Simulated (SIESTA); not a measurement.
**SIESTA run on Ca₂In (Pnma, 12 atoms in the cell): self-consistent single point**

Computed with GGA PBEsol, numerical atomic orbitals DZP, PseudoDojo PBEsol standard norm-conserving potentials (rewritten from UPF to PSML) (SIESTA 5.4.2).

Input:

```
# files in the folder: Ca.psml In.psml (PseudoDojo PBEsol standard)
SystemName  Ca2In
SystemLabel ca2in

NumberOfAtoms                12
NumberOfSpecies              2
%block ChemicalSpeciesLabel
  1 20 Ca
  2 49 In
%endblock ChemicalSpeciesLabel
LatticeConstant              1.0 Ang
%block LatticeVectors
     7.256470000    0.000000000    0.000000000
     0.000000000    5.364900000    0.000000000
     0.000000000    0.000000000    9.940080000
%endblock LatticeVectors
AtomicCoordinatesFormat      Fractional
%block AtomicCoordinatesAndAtomicSpecies
     0.465980000    0.750000000    0.799150000  1
     0.534020000    0.250000000    0.200850000  1
     0.034020000    0.250000000    0.299150000  1
     0.965980000    0.750000000    0.700850000  1
     0.327370000    0.750000000    0.433570000  1
     0.672630000    0.250000000    0.566430000  1
     0.172630000    0.250000000    0.933570000  1
     0.827370000    0.750000000    0.066430000  1
     0.274480000    0.750000000    0.111350000  2
     0.725520000    0.250000000    0.888650000  2
     0.225520000    0.250000000    0.611350000  2
     0.774480000    0.750000000    0.388650000  2
%endblock AtomicCoordinatesAndAtomicSpecies

XC.functional                GGA
XC.authors                   PBEsol
PAO.BasisSize                DZP
PAO.EnergyShift              0.01 Ry
MeshCutoff                   400 Ry
%block kgrid.MonkhorstPack
    4   0   0  0.0
    0   6   0  0.0
    0   0   3  0.0
%endblock kgrid.MonkhorstPack
OccupationFunction           FD
ElectronicTemperature        0.1 eV

MaxSCFIterations             150
SCF.Mixer.Method             Pulay
SCF.Mixer.Weight             0.2
SCF.Mixer.History            8
SCF.DM.Tolerance             1.0E-04
Diag.ParallelOverK           true
WriteForces                  true
```

Output, abridged:

```
reinit: Reading from file input.fdf

reinit: System Name: Ca2In
reinit: System Label: ca2in

coor:   Atomic-coordinates input format  =     Fractional

siesta: Atomic coordinates (Bohr) and species
siesta:      6.38986   7.60364  15.01126  1        1
siesta:      7.32288   2.53455   3.77277  1        2
siesta:      0.46651   2.53455   5.61924  1        3
siesta:     13.24623   7.60364  13.16479  1        4
siesta:      4.48914   7.60364   8.14419  1        5
siesta:      9.22360   2.53455  10.63984  1        6
siesta:      2.36723   2.53455  17.53621  1        7
siesta:     11.34551   7.60364   1.24782  1        8
siesta:      3.76387   7.60364   2.09160  2        9
siesta:      9.94887   2.53455  16.69243  2       10
siesta:      3.09250   2.53455  11.48362  2       11
siesta:     10.62024   7.60364   7.30041  2       12

siesta: System type = bulk

initatomlists: Number of atoms, orbitals, and projectors:     12   144   216

siesta: ******************** Simulation parameters ****************************
redata: Spin configuration                          = none
redata: Time-Reversal Symmetry                      = T
redata: Number of Atomic Species                    =        2
redata: Mesh Cutoff                                 =   400.0000 Ry
redata: Net charge of the system                    =     0.0000 |e|
redata: Min. number of SCF Iter                     =        0
redata: Max. number of SCF Iter                     =      150
redata: SCF convergence failure will abort job
redata: SCF mix quantity                            = Hamiltonian
redata: Mix DM or H after convergence               =   F
redata: Recompute H after scf cycle                 =   F
redata: Mix DM in first SCF step                    =   T
redata: No kicks to SCF
redata: DM Mixing Weight for Kicks                  =     0.5000
redata: Require Harris convergence for SCF          =   F
   [... lines left out ...]
diag: Parallel distribution                         =     1 x     1
diag: Used triangular part                          = Lower
diag: Absolute tolerance                            =  0.100E-15
diag: Orthogonalization factor                      =  0.100E-05
diag: Memory factor                                 =  1.0000

superc: Internal auxiliary supercell:     3 x     5 x     3  =      45
superc: Number of atoms, orbitals, and projectors:    540   6480   9720

                        Single-point calculation

superc: Internal auxiliary supercell:     3 x     5 x     3  =      45
superc: Number of atoms, orbitals, and projectors:    540   6480   9720

outcell: Unit cell vectors (Ang):
        7.256470    0.000000    0.000000
        0.000000    5.364900    0.000000
        0.000000    0.000000    9.940080

outcell: Cell vector modules (Ang)   :    7.256470    5.364900    9.940080
outcell: Cell angles (23,13,12) (deg):     90.0000     90.0000     90.0000
outcell: Cell volume (Ang**3)        :    386.9697
new_DM -- step:     1
Initializing Density Matrix...

Attempting to read DM from file... Failed...
DM filled with atomic data:

InitMesh: MESH = 90 x 72 x 120 = 777600
InitMesh: Mesh cutoff (required, used) =   400.000   402.796 Ry

stepf: Fermi-Dirac step function
        iscf     Eharris(eV)        E_KS(eV)     FreeEng(eV)     dDmax    Ef(eV) dHmax(eV)
   scf:    1   -15583.446809   -15614.347129   -15614.545671  1.455718 -3.562096  2.907608
   scf:    2   -15615.645237   -15615.011924   -15615.211162  0.052558 -3.548832  2.118093
   scf:    3   -15616.209907   -15615.701718   -15615.904909  0.111137 -3.519216  0.111302
   scf:    4   -15615.711034   -15615.708222   -15615.910900  0.011549 -3.524908  0.046664
   scf:    5   -15615.709599   -15615.708957   -15615.911466  0.002046 -3.525685  0.024577
   scf:    6   -15615.709651   -15615.709332   -15615.911621  0.002060 -3.527222  0.010660
   scf:    7   -15615.709356   -15615.709347   -15615.911635  0.000536 -3.527513  0.002637
   scf:    8   -15615.709370   -15615.709359   -15615.911636  0.000081 -3.527828  0.000546
SCF Convergence by DM+H criterion
max |DM_out - DM_in|         :     0.0000812081
max |H_out - H_in|      (eV) :     0.0005459294
SCF cycle converged after 8 iterations

Using DM_out to compute the final energy and forces

siesta: E_KS(eV) =           -15615.7094

siesta: E_KS - E_eggbox =    -15615.7094

siesta: Atomic forces (eV/Ang):
     1    0.035983    0.000000   -0.043590
     2   -0.035983    0.000000    0.043590
     3   -0.035983    0.000000   -0.043590
     4    0.035983    0.000000    0.043590
     5   -0.102853   -0.000000   -0.004449
     6    0.102853   -0.000000    0.004449
     7    0.102853   -0.000000   -0.004449
     8   -0.102853    0.000000    0.004449
     9    0.223910   -0.000000    0.079427
    10   -0.223910    0.000000   -0.079427
    11   -0.223910    0.000000    0.079427
    12    0.223910   -0.000000   -0.079427
   Tot    0.000000    0.000000    0.000000
   Max    0.223910
   Res    0.088342    sqrt( Sum f_i^2 / 3N )
   Max    0.223910    constrained

Stress tensor Voigt[x,y,z,yz,xz,xy] (kbar):      -52.79      -53.90      -55.46        0.00       -0.00        0.00
(Free)E + p*V (eV/cell)   -15602.8568
Target enthalpy (eV/cell)   -15615.9116

siesta: Program's energy decomposition (eV):
siesta: Ebs     =     -2969.866454
siesta: Eions   =     22038.555660
siesta: Ena     =      3499.648961
siesta: Ekin    =      7336.008944
siesta: Enl     =      -862.613416
siesta: Eso     =         0.000000
siesta: Edftu   =         0.000000
siesta: DEna    =       168.611143
siesta: DUscf   =         3.792744
siesta: DUext   =         0.000000
siesta: Ex      =     -3463.786792
siesta: Ec      =      -258.815282
siesta: Exc     =     -3722.602074
siesta: Eharris =    -15615.709370
siesta: Etot    =    -15615.709359
siesta: FreeEng =    -15615.911636

siesta: Atomic forces (eV/Ang):
siesta:      1    0.035983    0.000000   -0.043590
siesta:      2   -0.035983    0.000000    0.043590
siesta:      3   -0.035983    0.000000   -0.043590
siesta:      4    0.035983    0.000000    0.043590
siesta:      5   -0.102853   -0.000000   -0.004449
siesta:      6    0.102853   -0.000000    0.004449
siesta:      7    0.102853   -0.000000   -0.004449
siesta:      8   -0.102853    0.000000    0.004449
siesta:      9    0.223910   -0.000000    0.079427
siesta:     10   -0.223910    0.000000   -0.079427
siesta:     11   -0.223910    0.000000    0.079427
siesta:     12    0.223910   -0.000000   -0.079427
siesta: ----------------------------------------
siesta:    Tot    0.000000    0.000000    0.000000

siesta: Stress tensor (static) (eV/Ang**3):
siesta:    -0.032946    0.000000   -0.000000
siesta:     0.000000   -0.033644    0.000000
siesta:    -0.000000    0.000000   -0.034618

siesta: Cell volume =        386.969659 Ang**3

siesta: Pressure (static):
siesta:                Solid            Molecule  Units
siesta:           0.00036743          0.00037120  Ry/Bohr**3
siesta:           0.03373604          0.03408217  eV/Ang**3
siesta:          54.05110064         54.60565701  kBar
```

The run converged in 8 iterations.

The starting cell comes from a database of computed structures (which also holds hypothetical and non-ambient phases and stackings), without a prior relaxation at this level. Values carry the incompleteness of an atom-centred basis. With a pressure of about 5 GPa the cell is away from its equilibrium volume at this level.

Cost on one core of a shared machine: roughly 2 min.
